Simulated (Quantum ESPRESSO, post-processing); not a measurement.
# 1T-SnTe2, 2 layers, AA stacking: a series in the field along the normal, part 4 of 4

What law, if any, do the results for 1T-SnTe2, 2 layers, AA stacking follow against the field along the normal?

Quantum ESPRESSO 7.5; plane-wave DFT, PBE, GBRV ultrasoft pseudopotentials.

So far. Step 5 (Band structure, 0 V/Å): By band count these two levels touch or overlap: there is no gap, and they are no band edges. Step 6 (Self-consistent run, 0.05 V/Å): By band count these two levels touch or overlap: there is no gap, and they are no band edges.

## Step 7: SCF with pw.x, 0.4 V/Å

The input, m9.scf.in:

```
&control
  prefix = 'm9.scf'
  outdir = './out'
  pseudo_dir = './pseudo'
  calculation = 'scf'
  tprnfor = .true.
  tefield = .true.
  dipfield = .true.
/
&system
  ibrav = 0
  nat = 6
  ntyp = 2
  ecutwfc = 40
  ecutrho = 200
  occupations = 'smearing'
  smearing = 'fd'
  degauss = 0.002
  edir = 3
  emaxpos = 0.97
  eopreg = 0.04
  eamp = 0.00777876
  nbnd = 32
/
&electrons
  conv_thr = 1e-09
  mixing_beta = 0.4
  electron_maxstep = 120
  mixing_mode = 'plain'
  startingpot = 'file'
/
ATOMIC_SPECIES
  Te  127.6000  te_pbe_v1.uspp.F.UPF
  Sn  118.7100  sn_pbe_v1.4.uspp.F.UPF
CELL_PARAMETERS angstrom
  4.15399476400000 0.00000000000000 0.00000000000000
  -2.07699738200000 3.59746499300000 0.00000000000000
  0.00000000000000 0.00000000000000 26.20469220500000
ATOMIC_POSITIONS crystal
  Te  0.666666666700 0.333333333300 0.320411487600
  Sn  0.000000000000 0.000000000000 0.386763608800
  Te  0.333333333300 0.666666666700 0.456850181100
  Te  0.666666666700 0.333333333300 0.543149818900
  Sn  0.000000000000 0.000000000000 0.613236391200
  Te  0.333333333300 0.666666666700 0.679588512400
K_POINTS automatic
  6 6 1 0 0 0
```

Started as:

```bash
cp -r out/m0.scf.save out/m9.scf.save
OMP_NUM_THREADS=1 mpirun -n 4 pw.x -nk 2 -in m9.scf.in > m9.scf.out
```

Log:

```text
[banner, memory and clock lines left out]
Program PWSCF v.7.5 starts
[...]
number of electrons       =        52.00
     number of Kohn-Sham states=           32
     kinetic-energy cutoff     =      40.0000  Ry
     charge density cutoff     =     200.0000  Ry
[...]
number of k points=    20  Fermi-Dirac smearing, width (Ry)=  0.0020
[...]
Dense  grid:   126409 G-vectors     FFT dimensions: (  36,  36, 225)
[...]
The initial density is read from file :
[...]
negative rho (up, down):  7.257E-05 0.000E+00
[...]
Starting wfcs are   34 randomized atomic wfcs
[...]
negative rho (up, down):  3.991E-05 0.000E+00
[...]
estimated scf accuracy    <      11.79490396 Ry
[...]
negative rho (up, down):  3.169E-06 0.000E+00
[...]
estimated scf accuracy    <    3034.30990294 Ry
[...]
negative rho (up, down):  3.057E-06 0.000E+00
[...]
estimated scf accuracy    <     116.38888321 Ry
[...]
negative rho (up, down):  3.000E-06 0.000E+00
[...]
estimated scf accuracy    <       2.69951321 Ry
[...]
negative rho (up, down):  3.848E-06 0.000E+00
[...]
estimated scf accuracy    <       0.38366976 Ry
[...]
negative rho (up, down):  3.878E-06 0.000E+00
[...]
estimated scf accuracy    <       0.08075481 Ry
[...]
negative rho (up, down):  4.795E-06 0.000E+00
[...]
estimated scf accuracy    <       0.03731886 Ry
[...]
negative rho (up, down):  6.480E-06 0.000E+00
[...]
estimated scf accuracy    <       0.03162521 Ry
[...]
negative rho (up, down):  1.206E-05 0.000E+00
[...]
estimated scf accuracy    <       0.03548177 Ry
[...]
negative rho (up, down):  2.360E-05 0.000E+00
[...]
estimated scf accuracy    <       0.03185176 Ry
[...]
negative rho (up, down):  3.853E-05 0.000E+00
[...]
estimated scf accuracy    <       0.02256580 Ry
[...]
negative rho (up, down):  4.016E-05 0.000E+00
[...]
estimated scf accuracy    <       0.02636147 Ry
[...]
negative rho (up, down):  3.902E-05 0.000E+00
[...]
estimated scf accuracy    <       0.01402915 Ry
[...]
negative rho (up, down):  3.975E-05 0.000E+00
[...]
estimated scf accuracy    <       0.00071615 Ry
[...]
negative rho (up, down):  5.362E-05 0.000E+00
[...]
estimated scf accuracy    <       0.00001450 Ry
[...]
negative rho (up, down):  5.331E-05 0.000E+00
[...]
estimated scf accuracy    <       0.00000191 Ry
[...]
negative rho (up, down):  5.930E-05 0.000E+00
[...]
estimated scf accuracy    <       0.00000060 Ry
[...]
negative rho (up, down):  6.496E-05 0.000E+00
[...]
estimated scf accuracy    <       0.00000045 Ry
[...]
negative rho (up, down):  7.102E-05 0.000E+00
[...]
estimated scf accuracy    <       0.00000008 Ry
[...]
negative rho (up, down):  7.092E-05 0.000E+00
[...]
estimated scf accuracy    <       0.00000003 Ry
[...]
negative rho (up, down):  7.104E-05 0.000E+00
[...]
estimated scf accuracy    <          6.7E-09 Ry
[...]
negative rho (up, down):  7.036E-05 0.000E+00
[...]
Computed dipole along edir(3) :
        Dipole                0.7462 Ry au,          1.8966 Debye
        Dipole field          0.0035 Ry au,
        E field amplitude [Ha a.u.]:  7.7788E-03
        Potential amp.        0.4022 Ry
        Total length         47.5389 bohr
[...]
the Fermi energy is     0.9998 ev
!    total energy              =    -424.51273490 Ry
     estimated scf accuracy    <          7.3E-10 Ry
     smearing contrib. (-TS)   =      -0.00056590 Ry
     internal energy E=F+TS    =    -424.51216900 Ry
[...]
one-electron contribution =   -1878.35952242 Ry
     hartree contribution      =     956.30573719 Ry
     xc contribution           =    -143.78298713 Ry
     ewald contribution        =     641.33356454 Ry
     electric field correction =      -0.00896118 Ry
     convergence has been achieved in  22 iterations
     negative rho (up, down):  7.036E-05 0.000E+00
[...]
Total force =     0.011158     Total SCF correction =     0.000084
[...]
```

Run time: 89 s. Hardware: 4 MPI ranks of Arm Neoverse V1, shared host; peak memory 0.64 GiB; 5.9 min of CPU time.

Numbers from this step:

| Item | Value |
| --- | --- |
| free energy | -5775.7900 eV |
| energy at zero smearing | -5775.7861 eV |
| Fermi energy | 0.9998 eV |
| dipole along the normal | 0.3949 e·Å |
| valence top, on the run's zero | 1.032 eV |
| conduction bottom, on the run's zero | 0.5664 eV |

By band count these two levels touch or overlap: there is no gap, and they are no band edges.

## Step 8: Ground state, -0.4 V/Å

m10.scf.in is the input of step 7 with these lines changed:

```diff
@@ -1,3 +1,3 @@
 &control
-  prefix = 'm9.scf'
+  prefix = 'm10.scf'
   outdir = './out'
@@ -21,3 +21,3 @@
   eopreg = 0.04
-  eamp = 0.00777876
+  eamp = -0.00777876
   nbnd = 32
```

Started as:

```bash
cp -r out/m0.scf.save out/m10.scf.save
OMP_NUM_THREADS=1 mpirun -n 4 pw.x -nk 2 -in m10.scf.in > m10.scf.out
```

Log:

```text
[banner, memory and clock lines left out]
Program PWSCF v.7.5 starts
[...]
number of electrons       =        52.00
     number of Kohn-Sham states=           32
     kinetic-energy cutoff     =      40.0000  Ry
     charge density cutoff     =     200.0000  Ry
[...]
number of k points=    20  Fermi-Dirac smearing, width (Ry)=  0.0020
[...]
Dense  grid:   126409 G-vectors     FFT dimensions: (  36,  36, 225)
[...]
The initial density is read from file :
[...]
negative rho (up, down):  7.257E-05 0.000E+00
[...]
Starting wfcs are   34 randomized atomic wfcs
[...]
negative rho (up, down):  4.552E-05 0.000E+00
[...]
estimated scf accuracy    <      11.79678590 Ry
[...]
negative rho (up, down):  2.369E-06 0.000E+00
[...]
estimated scf accuracy    <    3073.68739795 Ry
[...]
negative rho (up, down):  2.169E-06 0.000E+00
[...]
estimated scf accuracy    <     124.58730575 Ry
[...]
negative rho (up, down):  2.264E-06 0.000E+00
[...]
estimated scf accuracy    <       2.84283893 Ry
[...]
negative rho (up, down):  3.350E-06 0.000E+00
[...]
estimated scf accuracy    <       0.40304184 Ry
[...]
negative rho (up, down):  3.266E-06 0.000E+00
[...]
estimated scf accuracy    <       0.09181161 Ry
[...]
negative rho (up, down):  4.083E-06 0.000E+00
[...]
estimated scf accuracy    <       0.04386747 Ry
[...]
negative rho (up, down):  5.316E-06 0.000E+00
[...]
estimated scf accuracy    <       0.03113770 Ry
[...]
negative rho (up, down):  9.851E-06 0.000E+00
[...]
estimated scf accuracy    <       0.03498001 Ry
[...]
negative rho (up, down):  1.860E-05 0.000E+00
[...]
estimated scf accuracy    <       0.03359984 Ry
[...]
negative rho (up, down):  3.573E-05 0.000E+00
[...]
estimated scf accuracy    <       0.02678567 Ry
[...]
negative rho (up, down):  3.511E-05 0.000E+00
[...]
estimated scf accuracy    <       0.03164979 Ry
[...]
negative rho (up, down):  3.378E-05 0.000E+00
[...]
estimated scf accuracy    <       0.01663502 Ry
[...]
negative rho (up, down):  3.385E-05 0.000E+00
[...]
estimated scf accuracy    <       0.00084846 Ry
[...]
negative rho (up, down):  4.828E-05 0.000E+00
[...]
estimated scf accuracy    <       0.00003121 Ry
[...]
negative rho (up, down):  4.369E-05 0.000E+00
[...]
estimated scf accuracy    <       0.00000137 Ry
[...]
negative rho (up, down):  5.372E-05 0.000E+00
[...]
estimated scf accuracy    <       0.00000049 Ry
[...]
negative rho (up, down):  6.865E-05 0.000E+00
[...]
estimated scf accuracy    <       0.00000016 Ry
[...]
negative rho (up, down):  7.204E-05 0.000E+00
[...]
estimated scf accuracy    <       0.00000002 Ry
[...]
negative rho (up, down):  7.109E-05 0.000E+00
[...]
estimated scf accuracy    <       0.00000002 Ry
[...]
negative rho (up, down):  7.039E-05 0.000E+00
[...]
estimated scf accuracy    <          1.3E-09 Ry
[...]
negative rho (up, down):  7.043E-05 0.000E+00
[...]
Computed dipole along edir(3) :
        Dipole               -0.7462 Ry au,         -1.8967 Debye
        Dipole field         -0.0035 Ry au,
        E field amplitude [Ha a.u.]: -7.7788E-03
        Potential amp.       -0.4022 Ry
        Total length         47.5389 bohr
[...]
the Fermi energy is     0.8858 ev
!    total energy              =    -424.51273487 Ry
     estimated scf accuracy    <          9.2E-10 Ry
     smearing contrib. (-TS)   =      -0.00056589 Ry
     internal energy E=F+TS    =    -424.51216899 Ry
[...]
one-electron contribution =   -1878.36016270 Ry
     hartree contribution      =     956.30638036 Ry
     xc contribution           =    -143.78298977 Ry
     ewald contribution        =     641.33356454 Ry
     electric field correction =      -0.00896142 Ry
     convergence has been achieved in  22 iterations
     negative rho (up, down):  7.043E-05 0.000E+00
[...]
Total force =     0.011161     Total SCF correction =     0.000110
[...]
```

Elapsed: 90 s, on 4 MPI ranks; peak memory 0.68 GiB.

Read from the output:

```
Fermi energy                         : 0.8858 eV
dipole along the normal              : -0.3949 e·Å
valence top, on the run's zero       : 0.9181 eV
conduction bottom, on the run's zero : 0.4524 eV
```

By band count these two levels touch or overlap: there is no gap, and they are no band edges.

## Step 9: The series side by side

The series in one table, energies over the lowest:

```csv
the field along the normal,dipole (e Å),gap along the path (eV),"upper vacuum line at the top atoms, over the zero (eV)","lower vacuum line at the bottom atoms, over the zero (eV)",energy (eV)
-0.4 V/Å,-0.3949,-0.5762,5.4,4.385,0.0000
-0.3 V/Å,-0.2961,-0.5795,5.267,4.505,0.0346
-0.2 V/Å,-0.1973,-0.5826,5.135,4.628,0.0592
-0.1 V/Å,-0.0987,-0.5858,5.005,4.752,0.0740
-0.05 V/Å,-0.04936,-0.5874,4.941,4.814,0.0777
0 V/Å,4.164e-05,-0.5888,4.877,4.878,0.0790
0.05 V/Å,0.04936,-0.5874,4.814,4.941,0.0777
0.1 V/Å,0.09875,-0.5858,4.751,5.006,0.0740
0.2 V/Å,0.1974,-0.5826,4.628,5.135,0.0592
0.3 V/Å,0.2961,-0.5795,4.505,5.267,0.0346
0.4 V/Å,0.3949,-0.5762,4.385,5.401,0.0000
```

## Step 10: By hand

4πα/A = 180.95 × 0.9873 e Å²/V / 14.944 Å² = 11.95 Å.

In linear response the energy changes by −(p₀ + p)E/2: at 0.2 V/Å, −(0.0000 + 0.1974) × 0.2/2 = -0.0197 eV; the runs give -0.0197 eV.

## Step 11: Summary of results

```
4πα/A from the weak fields                                                       : 11.95 Å
gap along the path, at -0.4 V/Å and at 0.4 V/Å                                   : -0.58, -0.58 eV
upper vacuum line at the top atoms, over the zero, at -0.4 V/Å and at 0.4 V/Å    : 5.40, 4.38 eV
lower vacuum line at the bottom atoms, over the zero, at -0.4 V/Å and at 0.4 V/Å : 4.38, 5.40 eV
```

What this shows: The series holds 11 members; 4πα/A from the weak fields: 11.95 Å (PBE, GBRV ultrasoft). The strongest fields leave the weak-field line by 0.0 % of the induced dipole. From -0.4 V/Å to 0.4 V/Å the gap along the path goes from -0.58 to -0.58 eV by way of -0.59 at 0 V/Å. From -0.4 V/Å to 0.4 V/Å the upper vacuum line at the top atoms, over the zero falls from 5.40 to 4.38 eV. From -0.4 V/Å to 0.4 V/Å the lower vacuum line at the bottom atoms, over the zero rises from 4.38 to 5.40 eV. At every member the bands touch or overlap (a gap of zero or below by band count): the sheet is a semimetal or metal there, levels over a valence top are left blank, and fits across such a change are rough. Ions are held; semilocal gaps are too small; in strong fields empty levels can belong to the vacuum; one stacking.

[Logs are printed without paths, hosts, clocks, repeated set-up lines and the standing remarks that a program may print on its own settings, such as how far it seeks lower states.]

[Hosts, paths, dates, database ids (printed as entryN), source tags and the programs' standing remarks are cut or masked in the printed files.]

[Maps of the electrostatic potential energy from the unnamed code leave out the sawtooth potential of an applied field or a dipole correction, so their vacuum need not be flat; planar profiles and work functions include it.]
